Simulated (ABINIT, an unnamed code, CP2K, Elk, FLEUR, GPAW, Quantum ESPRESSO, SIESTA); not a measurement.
BeS (F-43m, 2 atoms in the cell) computed with different codes at matched settings

Self-consistent single point, at a second geometry (lattice scaled by 0.98). First geometry:

```yaml
crystal:
  lattice:
    - [0.00000, 2.39594, 2.39594]
    - [2.39594, 0.00000, 2.39594]
    - [2.39594, 2.39594, 0.00000]
  atoms:
    - { symbol: Be, position: [0.00000, 0.00000, 0.00000] }
    - { symbol: S, position: [0.75000, 0.75000, 0.75000] }
```

Shared settings, as the unnamed code writes them: kpoints.mp_grid.grid = 8 8 8; scf.occupations.method = fixed. Potentials and cutoffs stand in the table.

```tsv
code	model	ΔF from the first geometry (meV/atom)	pressure (GPa)	gap on the mesh (eV)	cutoff
SIESTA	GGA PBE, numerical atomic orbitals DZP, PseudoDojo PBE standard norm-conserving potentials (rewritten from UPF to PSML)	37.5	12.85	2.793	grid 300 Ry
Elk	PBE, all-electron FP-LAPW, Elk's shipped species files, APW+lo basis with extra local orbitals	46.1	–	2.870	rgkmax 7.5
unnamed code	PBE, default PAW files	45.4	12.97	2.870	420 eV
Quantum ESPRESSO	PBE, SSSP 1.1.2 efficiency (PBE) pseudopotentials	46.0	12.93	2.874	40 Ry
FLEUR	PBE, all-electron FLAPW (FLEUR), scalar-relativistic valence	52.2	–	2.874	Kmax 4 1/bohr
CP2K	PBE, GPW, DZVP-MOLOPT-SR-GTH basis, GTH-PBE potentials (GTH_POTENTIALS)	45.2	12.93	4.105	grid 600 Ry
ABINIT	PBE, PAW (JTH v2.0 PBE PAW)	45.1	12.80	2.869	21 Ha
GPAW	PBE, GPAW PAW datasets PBE (gpaw-data 1.0.1)	50.2	13.99	2.860	800 eV
```

A dash marks a value that a program does not give, or that is left out as unsure.

Gaps are read on the mesh.

The spread over the programs that give each value: ΔF from the first geometry within 14.7 meV/atom; pressure within 1.19 GPa; gap on the mesh within 1.312 eV.

SIESTA and CP2K use small atom-centred bases, whose incompleteness enters pressures, forces and empty levels differently from a plane-wave cutoff. Elk and FLEUR treat all electrons, but the usual bases taken here (sphere radii, linearisation, local orbitals, empty states) were not tested for convergence, so the values are no reference for the others. The unnamed code's pressure is given at a fixed set of plane waves, as the other plane-wave codes print theirs. In the pressure, GPAW (by 1.04) lies more than 1 GPa from the median of the plane-wave programs. In the gap, CP2K (by 1.236) lies more than 0.12 eV from the median of the plane-wave programs.

The starting cell comes from a database of computed structures (which also holds hypothetical and non-ambient phases and stackings), without a prior relaxation at this level. Its lattice was rescaled by a random factor within 2.5 % of one. For this run, on top of that: lattice scaled by 0.98.

Keys are those of the unnamed code.
